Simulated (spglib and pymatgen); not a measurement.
The cell below is in an arbitrary setting: basis, origin, orientation and order of atoms are not standard.

```
Li2H2Pd
1.0
    0.85641    -2.57372     4.85634
    1.03818     4.22727     0.10529
   -4.44543    -3.28352    -4.39965
H Li Pd
2 2 1
Direct
  0.26037   0.94083   0.28218
  0.91373   0.26751   0.28218
  0.87739   0.74934   0.28218
  0.29671   0.45900   0.28218
  0.58705   0.10417   0.28218
```

Problem. Find the space group, the conventional cell and the occupied Wyckoff positions.

Solution. Tetragonal, point group 4/mmm, Pearson symbol tI10; the primitive cell holds 5 atoms. Sites, in one of the equivalent choices of origin:

Space group I4/mmm (No. 139); a = 3.0789 Å, b = 3.0789 Å, c = 10.2376 Å, α = 90.00°, β = 90.00°, γ = 90.00°

```
atom  site  symmetry       x       y       z
----  ----  --------  ------  ------  ------
Li      4e       4mm  0.0000  0.0000  0.3548
H       4e       4mm  0.0000  0.0000  0.1633
Pd      2a     4/mmm  0.0000  0.0000  0.0000
```

The structure is the DFT-relaxed one (GGA, GGA+U or r2SCAN) of Materials Project entry mp-644389. By spglib and pymatgen, symprec 0.01 Å.
